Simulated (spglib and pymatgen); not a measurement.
**NaMn2Si3BH2O11 structure problem**

Space group P-1 (No. 2); a = 6.921 Å, b = 7.635 Å, c = 9.021 Å, α = 100.29°, β = 102.32°, γ = 102.71°

```
atom  site  symmetry       x       y       z
----  ----  --------  ------  ------  ------
Na      2i         1  0.1125  0.3513  0.1852
Mn      2i         1  0.8707  0.1245  0.3903
Mn      2i         1  0.3810  0.1305  0.4016
Si      2i         1  0.2689  0.4716  0.6170
Si      2i         1  0.4616  0.7432  0.2161
Si      2i         1  0.0174  0.7410  0.2274
B       2i         1  0.2781  0.1270  0.9668
H       2i         1  0.7028  0.1373  0.0836
H       2i         1  0.4526  0.2379  0.1827
O       2i         1  0.4404  0.0779  0.6358
O       2i         1  0.1873  0.3145  0.4524
O       2i         1  0.5225  0.7858  0.0596
O       2i         1  0.0861  0.9222  0.3721
O       2i         1  0.1263  0.2278  0.9265
O       2i         1  0.6734  0.3146  0.3957
O       2i         1  0.0921  0.4441  0.7180
O       2i         1  0.2087  0.6790  0.1713
O       2i         1  0.5245  0.5622  0.2692
O       2i         1  0.8034  0.0716  0.1245
O       2i         1  0.3216  0.1418  0.1396
```

### Question
Which lines does a powder of this crystal give with Mo Kα radiation (λ = 0.71073 Å)?

### Answer
Simulated powder pattern, Mo Kα, λ = 0.71073 Å (kinematic, ideal powder, no thermal factors, no anomalous dispersion; the 30 strongest lines at most, above 1 %, up to 2θ = 45°):

```tsv
2θ (°)	d (Å)	I/Imax (%)	hkl
4.76	8.563	100	(001)
5.63	7.237	31	(010)
6.45	6.313	14	(0 -1 1)
11.13	3.665	14	(1 1 -2)
11.89	3.431	11	(1 -2 1)
12.17	3.353	55	(012)
12.20	3.344	20	(1 -1 2)
13.24	3.082	31	(021)
13.64	2.993	11	(1 2 -1)
14.08	2.900	33	(0 -1 3)
14.34	2.848	78	(2 1 -1)
14.44	2.827	79	(2 -2 0)
15.01	2.720	11	(-2 2 1)
16.00	2.554	19	(0 -2 3)
16.48	2.480	13	(0 -3 1)
17.32	2.360	11	(-2 1 3)
17.66	2.315	12	(202)
18.09	2.260	15	(2 2 -1)
18.19	2.249	12	(2 -3 0)
18.60	2.199	23	(0 -1 4)
18.99	2.154	12	(-2 3 1)
19.02	2.150	12	(220)
19.11	2.141	11	(004)
23.71	1.730	30	(-4 1 1)
23.95	1.713	13	(005)+(0 -2 5)
25.49	1.611	15	(2 3 -4)
25.53	1.609	15	(-2 4 2)+(2 2 -5)
25.86	1.588	12	(2 -4 3)
27.52	1.494	12	(-2 2 5)
29.96	1.375	14	(051)+(-4 0 5)
```

Structure: Materials Project mp-1197081, relaxed with DFT. Analysis: spglib and pymatgen, 0.01 Å.
